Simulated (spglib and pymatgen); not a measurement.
TmSeClO3: a form to analyse

TmSeClO₃: orthorhombic, a = 7.2528 Å, b = 6.9203 Å, c = 8.7798 Å, α = 90.00°, β = 90.00°, γ = 90.00°.

Problem. Compute d for (123) and (023) and their interplanar angle.

Solution. d(123) = 2.135 Å, d(023) = 2.235 Å, angle between normals 17.1°; both lie in the zone [0 -3 2].

Problem. Give the spacings of the planes (111) and (3 1 -1) and the angle between them.

Solution. d(111) = 4.349 Å, d(3 1 -1) = 2.209 Å, angle between normals 51.4°; both lie in the zone [-1 2 -1].

Problem. Give the spacings of the planes (-2 1 2) and (3 0 -1) and the angle between them.

Solution. d(-2 1 2) = 2.592 Å, d(3 0 -1) = 2.331 Å, angle between normals 147.8°; both lie in the zone [-1 4 -3].

Structure: Materials Project mp-558516, relaxed with DFT. By spglib and pymatgen, symprec 0.01 Å.
